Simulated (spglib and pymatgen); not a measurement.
Simulated powder pattern, Cu Kα1, λ = 1.54056 Å (kinematic, ideal powder, no thermal factors, no anomalous dispersion; the 14 strongest lines at most, above 1 %, up to 2θ = 90°):

| 2θ (°) | I/Imax (%) |
|---|---|
| 35.65 | 48 |
| 38.82 | 81 |
| 41.40 | 9.0 |
| 42.09 | 100 |
| 42.91 | 66 |
| 44.08 | 12 |
| 47.18 | 10 |
| 49.01 | 10 |
| 66.16 | 28 |
| 68.45 | 22 |
| 71.94 | 24 |
| 75.51 | 23 |
| 83.31 | 10 |
| 88.32 | 15 |

Q: Which structure gives this pattern?
A. Zr6Ga2Fe, P-62m (No. 189), a = b = 7.8466 Å, c = 3.3540 Å, α = β = 90.00°, γ = 120.00°
B. Zr2GaFe3, P6₃/mmc (No. 194), a = b = 5.0321 Å, c = 8.2109 Å, α = β = 90.00°, γ = 120.00°
C. Zr2Ga3Cu, Cm (No. 8), a = 9.9069 Å, b = 4.1268 Å, c = 6.5863 Å, α = γ = 90.00°, β = 131.50°
D. Zr(VGa2)2, I4/mmm (No. 139), a = b = 6.4347 Å, c = 5.1627 Å, α = β = γ = 90.00°

A: B, Zr2GaFe3, P6₃/mmc (No. 194), a = b = 5.0321 Å, c = 8.2109 Å, α = β = 90.00°, γ = 120.00°

Other candidates: Zr2Ga3Cu, DFT-relaxed, Materials Project mp-1215639; Zr(VGa2)2, DFT-relaxed, Materials Project mp-1025165; Zr6Ga2Fe, DFT-relaxed, Materials Project mp-1080526.

Structure: Materials Project mp-1102059, relaxed with DFT. Worked out with spglib and pymatgen to 0.01 Å.
